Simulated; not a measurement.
Input file for C₄H₇BO, SMILES CC1=CB(O)C1, PBE-D3(BJ)/def2-SVP.

Input for the program:
```yaml
crystal:
  periodic: [false, false, false]
  atoms:
    - {symbol: C, position_ang: [0.06567446, -2.38766960, 0.00000000]}
    - {symbol: C, position_ang: [0.07595992, -0.90240498, -0.00000000]}
    - {symbol: C, position_ang: [1.09120817, 0.00317040, 0.00000000]}
    - {symbol: B, position_ang: [0.01901317, 1.12435212, -0.00000000]}
    - {symbol: O, position_ang: [-0.02687844, 2.47291312, 0.00000000]}
    - {symbol: C, position_ang: [-1.14103024, 0.01796414, -0.00000000]}
    - {symbol: H, position_ang: [-0.48060668, -2.76301309, -0.88181337]}
    - {symbol: H, position_ang: [-0.48060669, -2.76301309, 0.88181336]}
    - {symbol: H, position_ang: [1.07873410, -2.81413416, 0.00000000]}
    - {symbol: H, position_ang: [2.16730764, -0.19136055, -0.00000000]}
    - {symbol: H, position_ang: [0.84986538, 2.87117950, 0.00000000]}
    - {symbol: H, position_ang: [-1.78280297, -0.06554197, -0.89423028]}
    - {symbol: H, position_ang: [-1.78280297, -0.06554197, 0.89423028]}
basis:
  gaussian:
    orbitals: def2-SVP
hamiltonian:
  xc: pbe
  dispersion: d3bj
relax: {f_tol: 0.002, max_steps: 200}
```

Program output:

```
WARN dft: RAYON_NUM_THREADS=1 ignored (pool sized by the plan → 1); use --threads N
Functional definition: PBE
integrals: 0.06 GiB planned
1335 factors; their error is unknown
mean field: 0.36 GiB planned
mean field evaluation 1: about -6957.0419 eV, gradient 7.9e1 eV
mean field evaluation 2: about -6938.3738 eV, gradient 1.2e2 eV
mean field evaluation 4: about -6971.6720 eV, gradient 9.2e0 eV
mean field evaluation 8: about -6971.8577 eV, gradient 4.5e-2 eV
mean field evaluation 16: about -6971.7912 eV, gradient 1.6e-4 eV
mean field -6971.79118208 eV, -256.2086002916 hartree, gradient 1.8e-5 eV, S^2 0.000000; 0 other end points of the search recorded, 0 dependent functions left out
the calculation of the forces begins
reference -6971.79121758 eV, -256.2086015963 hartree; 22, 22 occupied and 97, 97 virtual orbitals, 1335 factors
relax step   1: F+E_penalty+E_count = -6972.05066470 eV  Δ(F+E_penalty+E_count) = +0.000e0 eV  max|allowed force component| = 5.864e-1 eV/Å  Δτ_max = 0.0000 Å  (31 SCF iters, accepted)
these checks for a lower state are left out or cut short: starts, cluster_reference, orbital_swaps, neighbouring_geometries, increment
integrals: 0.06 GiB planned
1335 factors; their error is unknown
mean field: 0.36 GiB planned
mean field -6971.81069564 eV, -256.2093174018 hartree, gradient 9.6e-6 eV, S^2 0.000000; 0 other end points of the search recorded, 0 dependent functions left out
the calculation of the forces begins
reference -6971.81073126 eV, -256.2093187107 hartree; 22, 22 occupied and 97, 97 virtual orbitals, 1335 factors
relax step   2: F+E_penalty+E_count = -6972.06948115 eV  Δ(F+E_penalty+E_count) = -1.882e-2 eV  max|allowed force component| = 1.923e-1 eV/Å  Δτ_max = 0.0163 Å  (35 SCF iters, accepted)
these checks for a lower state are left out or cut short: starts, cluster_reference, orbital_swaps, neighbouring_geometries, increment
integrals: 0.06 GiB planned
1335 factors; their error is unknown
mean field: 0.36 GiB planned
mean field evaluation 32: about -6971.8131 eV, gradient 2.1e-3 eV
mean field -6971.81307221 eV, -256.2094047391 hartree, gradient 9.9e-6 eV, S^2 0.000000; 0 other end points of the search recorded, 0 dependent functions left out
the calculation of the forces begins
reference -6971.81310787 eV, -256.2094060496 hartree; 22, 22 occupied and 97, 97 virtual orbitals, 1335 factors
relax step   3: F+E_penalty+E_count = -6972.07160680 eV  Δ(F+E_penalty+E_count) = -2.126e-3 eV  max|allowed force component| = 3.097e-2 eV/Å  Δτ_max = 0.0075 Å  (35 SCF iters, accepted)
these checks for a lower state are left out or cut short: starts, cluster_reference, orbital_swaps, neighbouring_geometries, increment
integrals: 0.06 GiB planned
1335 factors; their error is unknown
mean field: 0.36 GiB planned
mean field -6971.81310977 eV, -256.2094061194 hartree, gradient 8.6e-5 eV, S^2 0.000000; 0 other end points of the search recorded, 0 dependent functions left out
the calculation of the forces begins
reference -6971.81314543 eV, -256.2094074299 hartree; 22, 22 occupied and 97, 97 virtual orbitals, 1335 factors
relax step   4: F+E_penalty+E_count = -6972.07165849 eV  Δ(F+E_penalty+E_count) = -5.168e-5 eV  max|allowed force component| = 1.403e-2 eV/Å  Δτ_max = 0.0013 Å  (22 SCF iters, accepted)
these checks for a lower state are left out or cut short: starts, cluster_reference, orbital_swaps, neighbouring_geometries, increment
integrals: 0.06 GiB planned
1335 factors; their error is unknown
mean field: 0.36 GiB planned
mean field -6971.81311310 eV, -256.2094062419 hartree, gradient 1.0e-5 eV, S^2 0.000000; 0 other end points of the search recorded, 0 dependent functions left out
the calculation of the forces begins
reference -6971.81314877 eV, -256.2094075524 hartree; 22, 22 occupied and 97, 97 virtual orbitals, 1335 factors
relax step   5: F+E_penalty+E_count = -6972.07169097 eV  Δ(F+E_penalty+E_count) = -3.248e-5 eV  max|allowed force component| = 5.433e-3 eV/Å  Δτ_max = 0.0033 Å  (25 SCF iters, accepted)
these checks for a lower state are left out or cut short: starts, cluster_reference, orbital_swaps, neighbouring_geometries, increment
integrals: 0.06 GiB planned
1335 factors; their error is unknown
mean field: 0.36 GiB planned
mean field -6971.81311217 eV, -256.2094062075 hartree, gradient 4.0e-5 eV, S^2 0.000000; 0 other end points of the search recorded, 0 dependent functions left out
the calculation of the forces begins
reference -6971.81314783 eV, -256.2094075179 hartree; 22, 22 occupied and 97, 97 virtual orbitals, 1335 factors
relax step   6: F+E_penalty+E_count = -6972.07169287 eV  Δ(F+E_penalty+E_count) = -1.900e-6 eV  max|allowed force component| = 1.643e-3 eV/Å  Δτ_max = 0.0010 Å  (21 SCF iters, accepted)
integrals: 0.06 GiB planned
1335 factors; their error is unknown
mean field: 0.36 GiB planned
mean field evaluation 64: about -6971.8131 eV, gradient 3.9e-2 eV
mean field -6971.81311217 eV, -256.2094062075 hartree, gradient 4.0e-5 eV, S^2 0.000000; 1 other end points of the search recorded, 0 dependent functions left out
the calculation of the forces begins
reference -6971.81314783 eV, -256.2094075179 hartree; 22, 22 occupied and 97, 97 virtual orbitals, 1335 factors
Total energy: -6972.07172853 eV, -256.2189101836 hartree
Atom 0 at     0.066506    -2.397858     0.000000 Å, force     0.000154    -0.000672    -0.000000 eV/Å
Atom 1 at     0.077739    -0.906155    -0.000000 Å, force    -0.001008     0.001376    -0.000000 eV/Å
Atom 2 at     1.100700     0.009219    -0.000000 Å, force    -0.000055    -0.000364     0.000000 eV/Å
Atom 3 at     0.021522     1.132573    -0.000000 Å, force    -0.001127     0.000433    -0.000000 eV/Å
Atom 4 at    -0.033638     2.491872     0.000000 Å, force     0.000582    -0.000251     0.000000 eV/Å
Atom 5 at    -1.145586     0.021786    -0.000000 Å, force     0.001643     0.000315     0.000000 eV/Å
Atom 6 at    -0.486580    -2.777788    -0.886534 Å, force     0.000060    -0.000021     0.000219 eV/Å
Atom 7 at    -0.486580    -2.777788     0.886534 Å, force     0.000060    -0.000021    -0.000219 eV/Å
Atom 8 at     1.085345    -2.831972    -0.000000 Å, force    -0.000128    -0.000215     0.000000 eV/Å
Atom 9 at     2.184779    -0.187722    -0.000000 Å, force    -0.000446     0.000120    -0.000000 eV/Å
Atom 10 at     0.856593     2.889152     0.000000 Å, force    -0.000266    -0.000211    -0.000000 eV/Å
Atom 11 at    -1.793883    -0.064210    -0.899772 Å, force     0.000265    -0.000244    -0.000060 eV/Å
Atom 12 at    -1.793883    -0.064210     0.899772 Å, force     0.000265    -0.000244     0.000060 eV/Å
Dipole moment:     0.257639    -0.143831    -0.000000 e Å
```

Self-consistency was reached.
